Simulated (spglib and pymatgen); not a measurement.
## LaCrTeO6 in P-31c

```cif
data_Cr2La2O12Te2
_chemical_formula_sum 'La2 Cr2 Te2 O12'
_space_group_name_H-M_alt 'P-31c'
_space_group_IT_number 163
_space_group_name_Hall '-P 3 2c'
_cell_length_a 5.24967
_cell_length_b 5.24967
_cell_length_c 10.43673
_cell_angle_alpha 90.000
_cell_angle_beta 90.000
_cell_angle_gamma 120.000
loop_
_atom_site_label
_atom_site_type_symbol
_atom_site_symmetry_multiplicity
_atom_site_Wyckoff_symbol
_atom_site_fract_x
_atom_site_fract_y
_atom_site_fract_z
_atom_site_occupancy
La1 La 2 b 0.00000 0.00000 0.00000 1
Cr1 Cr 2 c 0.33333 0.66667 0.25000 1
Te1 Te 2 d 0.66667 0.33333 0.25000 1
O1 O 12 i 0.37479 0.00992 0.35518 1
```

### Question
What layers does a cut along (001) meet, and what is the surface unit cell?

### Answer
Surface mesh 5.250 Å × 5.250 Å, angle 120.0°, area 23.87 Å². The stacking repeats (up to a lateral shift) every 10.437 Å. Layers (atoms within 0.1 Å grouped), per mesh:

```
layer  height (Å)  atoms  formal charge  gap to next (Å)
-----  ----------  -----  -------------  ---------------
1            0.00     O3             -6             1.10
2            1.10  Cr Te             +9             1.10
3            2.20     O3             -6             1.51
4            3.71     La             +3             1.51
5            5.22     O3             -6             1.10
6            6.32  Cr Te             +9             1.10
7            7.41     O3             -6             1.51
8            8.93     La             +3             1.51
```

With formal charges La +3, Cr +3, Te +6, O -2: every repeat unit of whole layers carries a dipole, Tasker type III (polar); the ideal cut needs charge compensation.

The structure is the DFT-relaxed one (GGA, GGA+U or r2SCAN) of Materials Project entry mp-1105175. Analysis: spglib and pymatgen, 0.01 Å.
